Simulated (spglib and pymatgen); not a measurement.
## Nd(Al2Fe)4 in I4/mmm

Space group I4/mmm (No. 139); a = b = 8.791 Å, c = 5.050 Å, α = β = γ = 90.00°

```csv
atom,site,symmetry,x,y,z
Nd,2a,4/mmm,0.0000,0.0000,0.0000
Al,8i,m2m.,0.0000,0.3421,0.0000
Al,8j,m2m.,0.0000,0.2233,0.5000
Fe,8f,..2/m,0.2500,0.2500,0.2500
```

Problem. Generate every atomic position in the conventional cell.

Solution. 26 atoms, in fractional coordinates:

| atom | x | y | z |
|---|---|---|---|
| Nd | 0.0000 | 0.0000 | 0.0000 |
| Nd | 0.5000 | 0.5000 | 0.5000 |
| Al | 0.0000 | 0.3421 | 0.0000 |
| Al | 0.0000 | 0.6579 | 0.0000 |
| Al | 0.1579 | 0.5000 | 0.5000 |
| Al | 0.3421 | 0.0000 | 0.0000 |
| Al | 0.5000 | 0.1579 | 0.5000 |
| Al | 0.5000 | 0.8421 | 0.5000 |
| Al | 0.6579 | 0.0000 | 0.0000 |
| Al | 0.8421 | 0.5000 | 0.5000 |
| Al | 0.0000 | 0.2233 | 0.5000 |
| Al | 0.0000 | 0.7767 | 0.5000 |
| Al | 0.2233 | 0.0000 | 0.5000 |
| Al | 0.2767 | 0.5000 | 0.0000 |
| Al | 0.5000 | 0.2767 | 0.0000 |
| Al | 0.5000 | 0.7233 | 0.0000 |
| Al | 0.7233 | 0.5000 | 0.0000 |
| Al | 0.7767 | 0.0000 | 0.5000 |
| Fe | 0.2500 | 0.2500 | 0.2500 |
| Fe | 0.2500 | 0.2500 | 0.7500 |
| Fe | 0.2500 | 0.7500 | 0.2500 |
| Fe | 0.2500 | 0.7500 | 0.7500 |
| Fe | 0.7500 | 0.2500 | 0.2500 |
| Fe | 0.7500 | 0.2500 | 0.7500 |
| Fe | 0.7500 | 0.7500 | 0.2500 |
| Fe | 0.7500 | 0.7500 | 0.7500 |

Structure: Materials Project mp-1104273, relaxed with DFT. By spglib and pymatgen, symprec 0.01 Å.
